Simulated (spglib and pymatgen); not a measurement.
```yaml
crystal:
  lattice:
    - [5.38915, 0.00000, 0.00000]
    - [-2.69458, 4.66714, 0.00000]
    - [0.00000, 0.00000, 4.33992]
  atoms:
    - { symbol: Co, position: [0.33333, 0.66667, 0.75000] }
    - { symbol: Co, position: [0.66667, 0.33333, 0.25000] }
    - { symbol: Re, position: [0.16683, 0.33366, 0.25000] }
    - { symbol: Re, position: [0.83317, 0.66634, 0.75000] }
    - { symbol: Re, position: [0.83317, 0.16683, 0.75000] }
    - { symbol: Re, position: [0.16683, 0.83317, 0.25000] }
    - { symbol: Re, position: [0.66634, 0.83317, 0.25000] }
    - { symbol: Re, position: [0.33366, 0.16683, 0.75000] }
```

### Question
Compute the reciprocal basis b1, b2, b3 (a_i·b_j = 2π δ_ij).

### Answer
rows in 1/Å:
```
1.1659  0.6731  0.0000
0.0000  1.3463  0.0000
0.0000  0.0000  1.4478
```

Zone volume 2.272 Å⁻³.

### Question
Reduce the Γ-centred 6×6×6 Monkhorst–Pack mesh by symmetry and time reversal: how many points are left?

### Answer
28 of 216.

### Question
Give a standard band path and its points in this reciprocal basis.

### Answer
Several could match; the one computed here: the path of Hinuma et al. (seekpath, lattice type hP2): Γ–M, M–K, K–Γ, Γ–A, A–L, L–H, H–A, L–M, H–K.

```json
[
 {"point": "Γ", "k1": "0.0000", "k2": "0.0000", "k3": "0.0000"},
 {"point": "M", "k1": "0.5000", "k2": "0.0000", "k3": "0.0000"},
 {"point": "K", "k1": "0.3333", "k2": "0.3333", "k3": "0.0000"},
 {"point": "A", "k1": "0.0000", "k2": "0.0000", "k3": "0.5000"},
 {"point": "L", "k1": "0.5000", "k2": "0.0000", "k3": "0.5000"},
 {"point": "H", "k1": "0.3333", "k2": "0.3333", "k3": "0.5000"}
]
```

Structure: Materials Project mp-865960, relaxed with DFT. Worked out with spglib and pymatgen to 0.01 Å.
